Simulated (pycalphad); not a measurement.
CALPHAD calculation (pycalphad, COST 507 light-alloy database (1999)), 1 atm. No gas phase is included, though pure Mg would boil below 1650 K. The data set is of 1999 and partly superseded. Diffusion is slow at the low end, where real alloys seldom reach equilibrium.

How does the equilibrium phase assembly of Mg-22.12Cu-65.91Al (wt.%) change on cooling from 1650 K to 350 K?


```tsv
T (K)	phases above	phases below
790.1	liquid	fcc + liquid
778.7	fcc + liquid	fcc + liquid + SPHASE
763.5	fcc + liquid + SPHASE	fcc + SPHASE
685.4	fcc + SPHASE	fcc + SPHASE + TAU
```
Changes were sought between steps of 25 K, so a narrower field can be missed.

Database names, with the compositions (at.%) that they take in these runs: SPHASE: Al 50 Mg 25 Cu 25; TAU: Al 49-52 Mg 39 Cu 9-11.
